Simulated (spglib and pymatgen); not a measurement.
This cell was written in a non-standard basis with a shifted origin.

```xyz
20
Lattice="-5.0495 7.9317 -3.9879 -12.8074 -0.6970 0.7206 -12.9590 5.9186 2.3907" Properties=species:S:1:pos:R:3 pbc="T T T"
Er   -17.0647     9.7827    -1.8280
Er   -14.5596     5.3581     0.0763
P    -18.4500     6.3244    -1.5516
P    -13.4404    10.1986    -2.1309
P    -13.2879     8.8469    -0.3314
P     -7.6462     6.2491    -2.9633
Se   -14.9159     2.8856     1.7341
Se   -12.1417     7.0234    -0.7651
Se   -16.4020     5.9688     2.3866
Se   -25.4767     5.2601     2.9927
Se   -12.2492     3.5280    -0.4208
Se   -17.3720     4.4997    -0.8622
Se   -15.4099     8.2311     0.0715
Se   -18.6529     7.8945    -0.0281
Se   -27.6683    11.0617    -0.6310
Se    -8.7331     5.4857    -1.2530
Se   -11.4444    10.7177    -2.7910
Se    -9.6223     1.0923     0.4855
Tl   -19.6716     5.3129     2.2114
Tl   -22.0506     8.4029    -0.1125
```

Problem. What is the symmetry of this crystal? Give space group, standard cell and sites.

Solution. Monoclinic, point group 2, Pearson symbol mP20; the primitive cell holds 20 atoms. Sites, in one of the equivalent choices of origin:

Space group P2₁ (No. 4); a = 6.8249 Å, b = 7.5982 Å, c = 10.3586 Å, α = γ = 90.00°, β = 91.19°

| atom | site | symmetry | x | y | z |
|---|---|---|---|---|---|
| Er | 2a | 1 | 0.7159 | 0.4979 | 0.5019 |
| Tl | 2a | 1 | 0.1814 | 0.2213 | 0.9921 |
| P | 2a | 1 | 0.1871 | 0.5095 | 0.3249 |
| P | 2a | 1 | 0.3113 | 0.7296 | 0.2055 |
| Se | 2a | 1 | 0.9063 | 0.4132 | 0.2450 |
| Se | 2a | 1 | 0.1002 | 0.9417 | 0.2339 |
| Se | 2a | 1 | 0.4253 | 0.3089 | 0.3324 |
| Se | 2a | 1 | 0.3487 | 0.6368 | 0.0099 |
| Se | 2a | 1 | 0.4306 | 0.3093 | 0.6692 |
| Se | 2a | 1 | 0.1270 | 0.6360 | 0.5160 |

The structure is the DFT-relaxed one (GGA, GGA+U or r2SCAN) of Materials Project entry mp-1105213. (spglib and pymatgen; tolerance 0.01 Å.)
